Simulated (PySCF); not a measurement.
Gas-phase reaction: 5 SiHCl = SiH2Cl2 + 3 SiCl + SiH3

Computed with PySCF (xtb for GFN2) and rigid-rotor harmonic-oscillator thermochemistry at 1 bar. † marks an energy on the PBE0/def2-TZVP geometry and frequencies; other levels use their own. MP2 and CCSD(T) freeze the core. 6-31G* has spherical d functions here. Open shells (unrestricted): SiCl (multiplicity 2, electronic degeneracy 4), SiH3 (multiplicity 2); the rest are closed-shell singlets. GFN2 has no spin-polarisation term. Spin-orbit splitting is ignored; it lowers the true energy and changes the entropy of SiCl. B3LYP is the form with VWN-RPA correlation. SiHCl: computed as isolated molecules; such fragments, hydroxides, amides, oligomers or adducts are transient or little studied in the gas. MP2 isn't extrapolated to the basis-set limit; its ΔH°(298 K) is -19.9 kJ in def2-SVP and 3.3 kJ in def2-TZVPP. CCSD(T) isn't extrapolated to the basis-set limit; its ΔH°(298 K) is 16.1 kJ in def2-SVP and 28.5 kJ in def2-TZVPP. The harmonic model lacks anharmonicity and excited electronic states, which grow with temperature; levels with a mode under 35 cm⁻¹ are left out.

ΔH° and ΔS° at 298 K: B3LYP/def2-TZVP† 26 kJ, -37 J/K; CCSD(T)/def2-TZVPP† 28 kJ, -37 J/K; GFN2-xTB 153 kJ, -28 J/K; HF/6-31G* -108 kJ, -37 J/K; MP2/def2-TZVPP† 3 kJ, -37 J/K.

Q: With the heat capacities included, give log10 K (1 bar) at 600, 1200, 1400, 1800, 2500 K from B3LYP/def2-TZVP†, CCSD(T)/def2-TZVPP†, GFN2-xTB, HF/6-31G*, MP2/def2-TZVPP†.

A: 
```tsv
T (K)	B3LYP/def2-TZVP†	CCSD(T)/def2-TZVPP†	GFN2-xTB	HF/6-31G*	MP2/def2-TZVPP†
600	-4.2	-4.4	-14.7	7.4	-2.2
1200	-2.9	-3.0	-7.9	2.8	-1.9
1400	-2.7	-2.8	-6.9	2.2	-1.9
1800	-2.5	-2.5	-5.5	1.4	-1.8
2500	-2.1	-2.2	-4.1	0.6	-1.6
```
